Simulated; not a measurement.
**Bands, cutoff and cost in G0W0 for AlSe (GaSe type monolayer)**

Wanted: a G0W0 gap for AlSe (GaSe type monolayer) that is converged in bands and cutoff, or an estimate of the limit.

Calculated with an electronic-structure code; G0W0 on PBE, plane waves, PAW; PAW set soft_1.

**1. Starting point**

The cell holds 4 atoms: 2 Al and 2 Se. Its edges and angles: a = 3.736 Å, b = 3.736 Å, c = 33.000 Å, α = 90.0°, β = 90.0°, γ = 120.0°. Vacuum lies along c.

The structure was relaxed with PBE-D3(BJ). The runs that relaxed it are not among those shown. The Coulomb interaction is cut off across the vacuum.

**2. 237 empty bands, screening to 41 eV**

Now the one-shot GW correction: screening in the RPA, then the self-energy of the levels asked for. This step takes PAW set soft_1 files.

Contents of input.yaml:

```yaml
crystal:
  lattice:
    - [3.7355101828, 0.0, 0.0]
    - [-1.8677550914, 3.2350467144, 0.0]
    - [0.0, 0.0, 33.0]
  atoms:
    - { symbol: Al, position: [0.3333333333, 0.6666666667, 0.5388524573] }
    - { symbol: Al, position: [0.3333333333, 0.6666666667, 0.4611475427] }
    - { symbol: Se, position: [0.6666666667, 0.3333333333, 0.5743895677] }
    - { symbol: Se, position: [0.6666666667, 0.3333333333, 0.4256104323] }
  periodic: [true, true, false]
kpoints:
  mp_grid: { grid: [6, 6, 1] }
hamiltonian:
  xc: pbe
  pseudopotentials: { kind: paw, paw: { folder: soft_1 } }
scf:
  occupations: { method: fixed }
gw:
  n_empty_bands: 237
  ecut_chi: 41
  qp_bands: [v2, c2]
  qp_kpoints: band_edges
  screening: { model: contour_deformation }
```

On the command line:

```bash
$ dft run input.yaml --threads 4 --pin off --max-ram 17510MiB --backend cpu --events-out ev --progress --plain --runs-dir out
```

Numbers of over 12 decimals in the logs are rounded to 6 here.

What it wrote:

```text
Engine: dft, aarch64-unknown-linux-gnu
Pseudopotentials: kind: paw
Pseudopotential: Al, paw, valence charge 3, recommended cutoff 420 eV (normal), soft_1/Al.paw
Pseudopotential: Se, paw, valence charge 16, recommended cutoff 420 eV (normal), soft_1/Se.paw
Functional definition: PBE
  parameter kappa = 0.804
  parameter beta = 0.066725
  exchange = pbe_x(kappa = kappa, mu = beta*pi^2/3)
  correlation = pbe_c(beta = beta)
Crystal: 4 atoms, lattice volume = 398.790 Å³
Basis set: ecut = 420 eV, 7875 PW (Γ)
Bands: 23, of which v1, the nominal top of the filled ones, is band 19 counted from 1 (18 counted from 0)
Symmetry: 12 space group operations
Space group: P-6m2 (ITA 187), of the structure as read, at distance tolerance 7.4e-5 Å
k-points: 7 of 36 (time reversal used)
Non-local potential: Al, projectors of the file, l = 0: 2, l = 1: 2, l = 2: 1
Non-local potential: Se, projectors of the file, l = 0: 2, l = 1: 2, l = 2: 3, l = 3: 1
PAW form: soft (Blöchl's): semilocal exchange-correlation on the pseudo side does not see the compensation charge
PAW one-centre angular grid: Al, 110 points (default); XC on 64 Gauss nodes
PAW one-centre angular grid: Se, 590 points (default); XC on 64 Gauss nodes
Initial density: superposition of atomic densities (neutral atoms: chi_scale 0, normalization atom)
Initial wavefunctions: pseudopotential atomic-orbital guess
Functional: x = pbe(κ = 0.804, μ = 0.219515), c = pbe(β = 0.066725)
SCF iter   1: F=—  HF=-12016.354831 eV  |F-HF|=—  |Δ(HF+E_count)|=         —  Δρ=1.64e-2  dr2=1.32e0  ethr=3.10e-3  ⟨swp⟩=7.0  Hψ=766  notcnv=0  defer=12
preconditioner: auto → Resta (q_TF=auto, 1.844 Å⁻¹)  ε∞=1.7  [insulator: Δε(μ)=2.216 eV  Ē_g=9.135 eV  n_scr=18 (ndim 8)  ℏωp=7.9 eV  f_vac=0.726  ε∞_Penn≈1.7  vacuum switching on, ρ_ref=6.1e-3 e/Å³]
SCF iter   2: F=—  HF=-12016.089835 eV  |F-HF|=—  |Δ(HF+E_count)|=   2.65e-1  Δρ=7.97e-3  dr2=2.44e-1  ethr=3.10e-3  ⟨swp⟩=2.1  Hψ=291  notcnv=0  defer=11
SCF iter   3: F=—  HF=-12016.059353 eV  |F-HF|=—  |Δ(HF+E_count)|=   3.05e-2  Δρ=2.45e-3  dr2=8.83e-2  ethr=6.42e-4  ⟨swp⟩=3.9  Hψ=359  notcnv=0  defer=13
SCF iter   4: F=—  HF=-12016.041391 eV  |F-HF|=—  |Δ(HF+E_count)|=   1.80e-2  Δρ=8.21e-4  dr2=6.28e-3  ethr=2.32e-4  ⟨swp⟩=3.7  Hψ=301  notcnv=0  defer=14
SCF iter   5: F=—  HF=-12016.040839 eV  |F-HF|=—  |Δ(HF+E_count)|=   5.51e-4  Δρ=2.73e-4  dr2=1.91e-4  ethr=1.65e-5  ⟨swp⟩=3.3  Hψ=294  notcnv=0  defer=14
SCF iter   6: F=—  HF=-12016.040947 eV  |F-HF|=—  |Δ(HF+E_count)|=   1.08e-4  Δρ=7.94e-5  dr2=2.16e-5  ethr=5.02e-7  ⟨swp⟩=2.7  Hψ=258  notcnv=0  defer=14
SCF iter   7: F=—  HF=-12016.040963 eV  |F-HF|=—  |Δ(HF+E_count)|=   1.57e-5  Δρ=1.03e-5  dr2=6.83e-7  ethr=5.69e-8  ⟨swp⟩=2.9  Hψ=254  notcnv=0  defer=14
SCF iter   8: F=-12016.040963 eV  HF=-12016.040963 eV  |F-HF|=2.21e-9  |Δ(HF+E_count)|=   4.65e-7  Δρ=1.30e-6  dr2=1.40e-8  ethr=2.63e-10  ⟨swp⟩=12.9  Hψ=844  notcnv=0
SCF 1 converged in 8 iterations: F = -12016.040963 eV  dr2 = 1.40e-8
  greatest PAW one-centre occupation: 1.000 electrons in one spin orbital (limit 2), on the Se atom at site 3 (counted from 0), in its partial waves of l = 2
NSCF: frozen V_eff on 7 k-points
G₀W₀ screening: q 1/7
[... further progress lines ...]
SCF converged after 8 iterations
Free energy (F): -12016.040963 eV
Harris-Foulkes:  -12016.040963 eV  (|F-HF|=2.21e-9)
Internal energy: -12016.040963 eV  (E = F + TS)
E sigma→0 (E₀):  -12016.040963 eV
Fermi energy:    -5.872746 eV
--- Per-component energies (eV) ---
  E_band       = -1242.897488
  E_kinetic    = 266.298028
  E_local      = -66269.672544  (includes V_loc(G=0)·N_el)
  E_nonlocal   = -688.924575
  E_hartree    = 33035.467866
  E_xc         = -245.263997
  E_vxc        = -238.542567  (∫ρ·V_xc dr)
  E_paw        = -5198.791110  (= ΣΔE_a)
  E_vpaw       = -382.979166  (= ΣTr[D̂ρ^β])
  E_aug_tail   = -0.000716  (compensation charges beyond the density's cutoff)
  E_ewald      = 27084.846085
  E_smearing   = -0.000000  (= −TS)
  E_closure    = 0.000000  (closes the sum)
  Σ components = -12016.040963   (vs F -12016.040963, Δ=0.00e0)
--- Band table (eV; the first three rows and the last of 7) ---
  k-point 0: bands = [... 15 lower, -6.5623, -6.4940, -6.4940, -6.0300, -2.8741, -2.1938, -0.7152, -0.7152]
  k-point 1: bands = [... 15 lower, -7.8556, -6.9226, -6.8326, -5.8727, -2.1322, -1.8696, -0.6642, -0.4744]
  k-point 2: bands = [... 15 lower, -7.8989, -7.4911, -7.3770, -6.1408, -3.4651, -2.3104, -1.2263, -1.1527]
  k-point 6: bands = [... 15 lower, -9.4912, -7.9595, -7.3099, -6.8146, -3.7887, -1.6040, -1.5502, -0.5431]
--- G₀W₀: contour deformation, 6 samples at zero and on the imaginary axis and 2 off it, 36 q-points, 237 empty bands' worth ---
  eigenvalues of the whole cell's RPA ε∞ on this k-mesh (on a slab, of 1 + 4πα/V) = 1.1974, 2.5253, 2.5253; static W/v taken at q = 0 is 0.567806
  bands read: the sum over 256 bands ends inside a degenerate multiplet in 1 slot, whose members it reads at an even weight; the widest, k=0: bands 256 to 257 (counted from 1) at 1/2 each
  gw.qp_kpoints: band_edges: 7 of 7 stored k-points solved, in 1 pass; an edge of the gap read off the rows below is read off those points alone
    ik  band        ε_KS         Σx   Σc(E_QP)       V_xc       Z   E_QP_lin       E_QP  E_QP is
     0    18     -6.4940   -17.7161     2.0114   -15.2234  0.7630    -6.9797    -6.9752  root
     0    19     -6.0300   -14.7019     1.6556   -12.4288  0.7570    -6.6561    -6.6475  root
     0    20     -2.8741    -8.3157    -3.2144   -12.4382  0.7887    -1.9507    -1.9659  root
     0    21     -2.1938    -7.8324    -3.5244   -12.3030  0.7815    -1.2295    -1.2476  root
     1    18     -6.8326   -17.5037     2.0814   -14.9009  0.7589    -7.3596    -7.3540  root
     1    19     -5.8727   -15.0103     1.6363   -12.7860  0.7578    -6.4679    -6.4607  root
     1    20     -2.1322    -6.1125    -3.6111   -10.4855  0.7659    -1.3526    -1.3703  root
     1    21     -1.8696    -8.1496    -3.3636   -12.4450  0.7774    -0.9165    -0.9378  root
     2    18     -7.3770   -17.3197     2.2384   -14.5027  0.7514    -7.9637    -7.9556  root
     2    19     -6.1408   -15.0166     1.6561   -12.7740  0.7528    -6.7346    -6.7271  root
     2    20     -3.4651    -6.1283    -3.1727    -9.9451  0.7777    -2.8132    -2.8211  root
     2    21     -2.3104    -7.2787    -3.4398   -11.5895  0.7783    -1.4237    -1.4395  root
     3    18     -7.5451   -16.8210     2.4350   -13.7398  0.7336    -8.2045    -8.1912  root
     3    19     -6.8352   -14.0775     1.7134   -11.7233  0.7426    -7.4880    -7.4761  root
     3    20     -3.8169    -6.7193    -2.9419   -10.2820  0.7784    -3.1895    -3.1961  root
     3    21     -2.6915    -7.4484    -3.3049   -11.6136  0.7812    -1.8170    -1.8313  root
     4    18     -7.6964   -16.8742     2.2507   -14.0180  0.7461    -8.3121    -8.3019  root
     4    19     -5.9242   -15.2254     1.6422   -13.0121  0.7559    -6.5020    -6.4953  root
     4    20     -2.4934    -6.3990    -3.3754   -10.4722  0.7632    -1.7802    -1.7957  root
     4    21     -1.3841    -5.0417    -3.6402    -9.3676  0.7582    -0.7019    -0.6984  root
     5    18     -7.5128   -16.7862     2.4312   -13.7000  0.7348    -8.1813    -8.1679  root
     5    19     -6.5294   -14.5999     1.6911   -12.2947  0.7475    -7.1527    -7.1435  root
     5    20     -3.3664    -6.4900    -3.0336   -10.1458  0.7718    -2.7366    -2.7442  root
     5    21     -1.7655    -7.5315    -3.3748   -11.7786  0.7709    -0.8747    -0.8932  root
     6    18     -7.3099   -16.9969     2.3869   -13.9729  0.7387    -7.9586    -7.9469  root
     6    19     -6.8146   -14.2125     1.7581   -11.8142  0.7411    -7.4664    -7.4548  root
     6    20     -3.7887    -5.6354    -3.0371    -9.2311  0.7757    -3.2244    -3.2300  root
     6    21     -1.6040    -6.2041    -3.5114   -10.4545  0.7542    -0.8569    -0.8650  root
```

Wall time 1.7 min (4 threads of Arm Neoverse V1, shared host); peak memory 2.4 GiB.

This step gave:

```yaml
bands_summed: 256
plane_waves_in_the_screening_matrix: 197
q_points_in_the_mesh: 36
g0w0_gap_on_the_mesh: 3.231 eV
k_of_the_valence_top: 0, 0.1667, 0
k_of_the_conduction_bottom: 0.3333, 0.3333, 0
starting_gap_on_the_mesh: 2.056 eV
z_at_the_valence_top: 0.7578
z_at_the_conduction_bottom: 0.7757
least_direct_g0w0_gap_on_the_computed_points: 3.906 eV
```

The gap on the mesh goes from 2.06 eV to 3.23 eV, a correction of +1.17 eV, though a band edge has moved to another state.

**3. 588 empty bands, screening to 75 eV**

Bands and screening cutoff are moved together, since each hides the error of the other.

Changes to input.yaml since step 2:

```diff
@@ -18,5 +18,6 @@
   occupations: { method: fixed }
+  convergence: { dr2_threshold: 1.0e-10 }
 gw:
-  n_empty_bands: 237
-  ecut_chi: 41
+  n_empty_bands: 588
+  ecut_chi: 75.0
   qp_bands: [v2, c2]
```

What it wrote:

```text
[...]
Crystal: 4 atoms, lattice volume = 398.790 Å³
Basis set: ecut = 420 eV, 7875 PW (Γ)
Bands: 23, of which v1, the nominal top of the filled ones, is band 19 counted from 1 (18 counted from 0)
Symmetry: 12 space group operations
[...]
k-points: 7 of 36 (time reversal used)
[...]
SCF iter   1: F=—  HF=-12016.354831 eV  |F-HF|=—  |Δ(HF+E_count)|=         —  Δρ=1.64e-2  dr2=1.32e0  ethr=3.10e-3  ⟨swp⟩=7.0  Hψ=766  notcnv=0  defer=12
[...]
SCF iter  10: F=-12016.040963 eV  HF=-12016.040963 eV  |F-HF|=6.55e-11  |Δ(HF+E_count)|=  2.31e-10  Δρ=3.67e-8  dr2=1.57e-11  ethr=1.00e-12  ⟨swp⟩=12.1  Hψ=810  notcnv=0
SCF 1 converged in 10 iterations: F = -12016.040963 eV  dr2 = 1.57e-11
[...]
NSCF: frozen V_eff on 7 k-points
G₀W₀ screening: q 1/7
[... further progress lines ...]
SCF converged after 10 iterations
Free energy (F): -12016.040963 eV
[...]
Internal energy: -12016.040963 eV  (E = F + TS)
E sigma→0 (E₀):  -12016.040963 eV
Fermi energy:    -5.872664 eV
[...]
--- Band table (eV; the first three rows and the last of 7) ---
  k-point 0: bands = [... 15 lower, -6.5622, -6.4939, -6.4939, -6.0300, -2.8740, -2.1937, -0.7151, -0.7151]
  k-point 1: bands = [... 15 lower, -7.8555, -6.9225, -6.8325, -5.8727, -2.1320, -1.8695, -0.6641, -0.4743]
  k-point 2: bands = [... 15 lower, -7.8988, -7.4910, -7.3769, -6.1407, -3.4650, -2.3103, -1.2262, -1.1526]
  k-point 6: bands = [... 15 lower, -9.4911, -7.9595, -7.3098, -6.8145, -3.7886, -1.6039, -1.5501, -0.5431]
[...]
0    18     -6.4939   -17.7161     1.6876   -15.2234  0.7580    -7.3120    -7.2988  root
     0    19     -6.0300   -14.7019     1.4084   -12.4288  0.7527    -6.9126    -6.8947  root
     0    20     -2.8740    -8.3156    -3.3752   -12.4382  0.7861    -2.1168    -2.1266  root
     0    21     -2.1937    -7.8324    -3.6998   -12.3030  0.7793    -1.4112    -1.4229  root
     1    18     -6.8325   -17.5037     1.7722   -14.9009  0.7542    -7.6781    -7.6630  root
     1    19     -5.8727   -15.0103     1.3713   -12.7860  0.7535    -6.7416    -6.7256  root
     1    20     -2.1320    -6.1125    -3.7673   -10.4855  0.7645    -1.5159    -1.5263  root
     1    21     -1.8695    -8.1495    -3.5492   -12.4449  0.7746    -1.1106    -1.1234  root
[...]
6    18     -7.3098   -16.9969     2.1305   -13.9729  0.7336    -8.2277    -8.2033  root
     6    19     -6.8145   -14.2125     1.5210   -11.8142  0.7386    -7.7160    -7.6918  root
     6    20     -3.7886    -5.6353    -3.1589    -9.2311  0.7749    -3.3485    -3.3518  root
     6    21     -1.6039    -6.2041    -3.6752   -10.4544  0.7514    -1.0254    -1.0288  root
```

Run time: 9.3 min. Hardware: 4 threads; peak memory 6.5 GiB.

Numbers from this step:

| Property | Result |
| --- | --- |
| bands summed | 607 |
| plane waves in the screening matrix | 617 |
| q-points in the mesh | 36 |
| G0W0 gap on the mesh | 3.374 eV |
| k of the valence top | 0, 0.1667, 0 |
| k of the conduction bottom | 0.3333, 0.3333, 0 |
| starting gap on the mesh | 2.056 eV |
| Z at the valence top | 0.7535 |
| Z at the conduction bottom | 0.7749 |
| least direct G0W0 gap on the computed points | 4.033 eV |

Against the run with 6×6×1 mesh, 237 empty bands, screening to 41 eV, PAW set soft_1 files, the gap moves by +0.14 eV.

**4. Side by side**

Times are wall times on 4 threads of Arm Neoverse V1, shared host, good to a factor of about two.

```csv
mesh,files,frequency,bands summed,cutoff (eV),start (eV),G0W0 (eV),time,host memory (GiB)
6×6×1,PAW set soft_1,contour deformation,256,41,2.056,3.231,1.7 min,2.4
6×6×1,PAW set soft_1,contour deformation,607,75,2.056,3.374,9.3 min,6.5
```

The parts of the quasiparticle energy at the two band edges (eV; QP = start + Σx + Σc − Vxc):

```
      run               edge  start      Σx     Σc     Vxc     Z     QP
256 bands        valence top  -5.87  -15.01   1.64  -12.79  0.76  -6.46
256 bands  conduction bottom  -3.79   -5.64  -3.04   -9.23  0.78  -3.23
607 bands        valence top  -5.87  -15.01   1.37  -12.79  0.75  -6.73
607 bands  conduction bottom  -3.79   -5.64  -3.16   -9.23  0.77  -3.35
```

 Where G0W0 reorders the edges (256 bands and 607 bands), the two states listed lie further apart at the start than the starting gap.

**5. What came out**

| Quantity | Value |
| --- | --- |
| 256 bands, 41 eV | 3.231 eV |
| 607 bands, 75 eV | 3.374 eV |
| estimated limit in bands and cutoff | 3.48 eV |
| mesh and start | 6×6×1, PBE |

**Reading.** A line in one over the bands through the two rungs gives 3.48 eV, +0.10 eV from the top rung; with two points alone it is an unchecked estimate. The rungs stand 0.25 eV (256 bands) and 0.10 eV (607 bands) from it. From 256 to 607 bands the gap moves by +0.14 eV while the time grows 5.4-fold. Σc changes by −0.27 eV at the valence top and −0.12 eV at the conduction bottom, so the valence edge carries most of the change. The mesh in the plane is coarse for a sheet; gap and any exciton binding can still move on denser ones. The many-body steps are scalar-relativistic: spin-orbit coupling is not in them.

[Paths, hosts, dates, memory and timing lines, banners, echoed tables and standing remarks are left out of the program output.]

[Logs are printed without paths, hosts, clocks, repeated set-up lines and the standing remarks that a program may print on its own settings, such as how far it seeks lower states.]

[Runs of the session that timed out or met a known fault of the program may be left out.]

[Cells called generated may have been cut or substituted from an entry of the Crystallography Open Database or the Materials Project.]

[Hosts, paths, dates, database ids (printed as entryN), source tags and the programs' standing remarks are cut or masked in the printed files.]
